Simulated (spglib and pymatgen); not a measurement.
Space group Cmcm (No. 63); a = 4.103 Å, b = 16.241 Å, c = 4.007 Å, α = β = γ = 90.00°

```
atom  site  symmetry       x       y       z
----  ----  --------  ------  ------  ------
Sm      4c       m2m  0.0000  0.1078  0.7500
Co      4c       m2m  0.0000  0.6810  0.2500
Si      4c       m2m  0.0000  0.2501  0.2500
Si      4c       m2m  0.0000  0.5438  0.2500
```

The cell is strained by +2 % along [001]; perpendicular directions and fractional coordinates are kept.

**Question.** Which space group has the crystal after this change?

**Answer.** Orthorhombic, point group mmm (order 8, from 8), Pearson symbol oS16. Sites in one of the equivalent settings:

Space group Cmcm (No. 63); a = 4.103 Å, b = 16.241 Å, c = 4.087 Å, α = β = γ = 90.00°

```tsv
atom	site	symmetry	x	y	z
Sm	4c	m2m	0.0000	0.1078	0.7500
Co	4c	m2m	0.0000	0.6810	0.2500
Si	4c	m2m	0.0000	0.2501	0.2500
Si	4c	m2m	0.0000	0.5438	0.2500
```

The structure is the DFT-relaxed one (GGA, GGA+U or r2SCAN) of Materials Project entry mp-13478. By spglib and pymatgen, symprec 0.01 Å.
